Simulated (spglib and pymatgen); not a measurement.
Space group P6₃ (No. 173); a = 9.613 Å, b = 9.613 Å, c = 6.003 Å, α = 90.00°, β = 90.00°, γ = 120.00°

| atom | site | symmetry | x | y | z |
|---|---|---|---|---|---|
| La | 2b | 3.. | 0.3333 | 0.6667 | 0.2478 |
| H | 6c | 1 | 0.0671 | 0.2239 | 0.3613 |
| S | 6c | 1 | 0.3964 | 0.0952 | 0.2527 |
| O | 6c | 1 | 0.2054 | 0.0182 | 0.2477 |
| O | 6c | 1 | 0.0351 | 0.4672 | 0.2529 |
| O | 6c | 1 | 0.4422 | 0.1911 | 0.0477 |
| O | 6c | 1 | 0.4533 | 0.1944 | 0.4534 |

**Question.** Expand the sites to the full conventional cell.

**Answer.** 38 atoms, in fractional coordinates:

| atom | x | y | z |
|---|---|---|---|
| La | 0.3333 | 0.6667 | 0.2478 |
| La | 0.6667 | 0.3333 | 0.7478 |
| H | 0.0671 | 0.2239 | 0.3613 |
| H | 0.1568 | 0.9329 | 0.3613 |
| H | 0.2239 | 0.1568 | 0.8613 |
| H | 0.7761 | 0.8432 | 0.3613 |
| H | 0.8432 | 0.0671 | 0.8613 |
| H | 0.9329 | 0.7761 | 0.8613 |
| S | 0.0952 | 0.6988 | 0.7527 |
| S | 0.3012 | 0.3964 | 0.7527 |
| S | 0.3964 | 0.0952 | 0.2527 |
| S | 0.6036 | 0.9048 | 0.7527 |
| S | 0.6988 | 0.6036 | 0.2527 |
| S | 0.9048 | 0.3012 | 0.2527 |
| O | 0.0182 | 0.8128 | 0.7477 |
| O | 0.1872 | 0.2054 | 0.7477 |
| O | 0.2054 | 0.0182 | 0.2477 |
| O | 0.7946 | 0.9818 | 0.7477 |
| O | 0.8128 | 0.7946 | 0.2477 |
| O | 0.9818 | 0.1872 | 0.2477 |
| O | 0.0351 | 0.4672 | 0.2529 |
| O | 0.4321 | 0.9649 | 0.2529 |
| O | 0.4672 | 0.4321 | 0.7529 |
| O | 0.5328 | 0.5679 | 0.2529 |
| O | 0.5679 | 0.0351 | 0.7529 |
| O | 0.9649 | 0.5328 | 0.7529 |
| O | 0.1911 | 0.7489 | 0.5477 |
| O | 0.2511 | 0.4422 | 0.5477 |
| O | 0.4422 | 0.1911 | 0.0477 |
| O | 0.5578 | 0.8089 | 0.5477 |
| O | 0.7489 | 0.5578 | 0.0477 |
| O | 0.8089 | 0.2511 | 0.0477 |
| O | 0.1944 | 0.7411 | 0.9534 |
| O | 0.2589 | 0.4533 | 0.9534 |
| O | 0.4533 | 0.1944 | 0.4534 |
| O | 0.5467 | 0.8056 | 0.9534 |
| O | 0.7411 | 0.5467 | 0.4534 |
| O | 0.8056 | 0.2589 | 0.4534 |

The structure is the DFT-relaxed one (GGA, GGA+U or r2SCAN) of Materials Project entry mp-1222988. Worked out with spglib and pymatgen to 0.01 Å.
